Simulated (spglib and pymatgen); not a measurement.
Space group Fmmm (No. 69); a = 9.000 Å, b = 9.708 Å, c = 14.698 Å, α = β = γ = 90.00°

```
atom  site  symmetry       x       y       z
----  ----  --------  ------  ------  ------
Rb      8f       222  0.2500  0.2500  0.2500
Rb      8h       m2m  0.0000  0.2796  0.0000
P       8i       mm2  0.0000  0.0000  0.1471
P      16n       .m.  0.2064  0.0000  0.0731
```

Question: List the strongest reflections for Cu Kα radiation (λ = 1.54184 Å).

Answer: Simulated powder pattern, Cu Kα, λ = 1.54184 Å (kinematic, ideal powder, no thermal factors, no anomalous dispersion; the 30 strongest lines at most, above 1 %, up to 2θ = 90°):

```
2θ (°)  d (Å)  I/Imax (%)          hkl
------  -----  ----------  -----------
12.04   7.349         5.1        (002)
14.71   6.021         5.5        (111)
18.28   4.854         8.5        (020)
22.60   3.934         8.5        (113)
23.18   3.838          37        (202)
24.22   3.674          16        (004)
29.68   3.010         100        (222)
29.97   2.982          14        (131)
30.51   2.930          47        (024)
37.04   2.427          18        (040)
40.08   2.250          13        (400)
41.99   2.152          26  (206)+(402)
44.15   2.051         9.4        (242)
44.38   2.041         4.5        (420)
44.75   2.025         4.3        (044)
46.15   1.967         6.5  (226)+(422)
47.38   1.919         6.1        (404)
51.19   1.784          19        (424)
51.65   1.770         4.2        (153)
53.32   1.718         9.0        (028)
55.71   1.650         8.0        (440)
57.22   1.610          17  (246)+(442)
59.06   1.564         4.2        (531)
61.00   1.519         3.9        (337)
61.62   1.505         3.8        (444)
62.27   1.491         7.1        (262)
66.47   1.407         6.9  (622)+(264)
68.74   1.366         6.2        (428)
70.08   1.343         6.7     (2 2 10)
77.11   1.237         6.7  (464)+(626)
```

The structure is the DFT-relaxed one (GGA, GGA+U or r2SCAN) of Materials Project entry mp-2079. By spglib and pymatgen, symprec 0.01 Å.
